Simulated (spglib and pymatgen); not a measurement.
Space group P6₃/mmc (No. 194); a = 6.3120 Å, b = 6.3120 Å, c = 5.0797 Å, α = 90.00°, β = 90.00°, γ = 120.00°

```tsv
atom	site	symmetry	x	y	z
Sc	6h	mm2	0.1712	0.3424	0.2500
Al	2d	-6m2	0.6667	0.3333	0.2500
```

In a 2×2×2 supercell of the conventional cell, repeated periodically, the Al atom at (0.6667, 0.3333, 0.2500) of the first cell is replaced by Y; no atom relaxes.

**Question.** Which space group has the crystal after this change?

**Answer.** Hexagonal, point group -6m2 (order 12, from 24), Pearson symbol hP64. (No energy is implied.) Sites in one of the equivalent settings:

Space group P-6m2 (No. 187); a = 12.6240 Å, b = 12.6240 Å, c = 10.1594 Å, α = 90.00°, β = 90.00°, γ = 120.00°

```json
[
 {"atom": "Sc", "site": "6n", "symmetry": ".m.", "x": "0.0811", "y": "0.1621", "z": "0.2500"},
 {"atom": "Sc", "site": "12o", "symmetry": "1", "x": "0.0811", "y": "0.4189", "z": "0.2500"},
 {"atom": "Sc", "site": "6n", "symmetry": ".m.", "x": "0.5811", "y": "0.1621", "z": "0.2500"},
 {"atom": "Sc", "site": "3j", "symmetry": "mm2", "x": "0.4955", "y": "0.2477", "z": "0.0000"},
 {"atom": "Sc", "site": "3k", "symmetry": "mm2", "x": "0.4955", "y": "0.2477", "z": "0.5000"},
 {"atom": "Sc", "site": "6l", "symmetry": "m..", "x": "0.2523", "y": "0.0045", "z": "0.0000"},
 {"atom": "Sc", "site": "6m", "symmetry": "m..", "x": "0.2523", "y": "0.0045", "z": "0.5000"},
 {"atom": "Sc", "site": "3j", "symmetry": "mm2", "x": "0.2523", "y": "0.5045", "z": "0.0000"},
 {"atom": "Sc", "site": "3k", "symmetry": "mm2", "x": "0.2523", "y": "0.5045", "z": "0.5000"},
 {"atom": "Y", "site": "1a", "symmetry": "-6m2", "x": "0.0000", "y": "0.0000", "z": "0.0000"},
 {"atom": "Al", "site": "1b", "symmetry": "-6m2", "x": "0.0000", "y": "0.0000", "z": "0.5000"},
 {"atom": "Al", "site": "3j", "symmetry": "mm2", "x": "0.0000", "y": "0.5000", "z": "0.0000"},
 {"atom": "Al", "site": "3k", "symmetry": "mm2", "x": "0.5000", "y": "0.5000", "z": "0.5000"},
 {"atom": "Al", "site": "6n", "symmetry": ".m.", "x": "0.3333", "y": "0.1667", "z": "0.2500"},
 {"atom": "Al", "site": "2h", "symmetry": "3m.", "x": "0.3333", "y": "0.6667", "z": "0.2500"}
]
```

Coordinates from mp-862259 of the Materials Project (computed, not measured). Worked out with spglib and pymatgen to 0.01 Å.
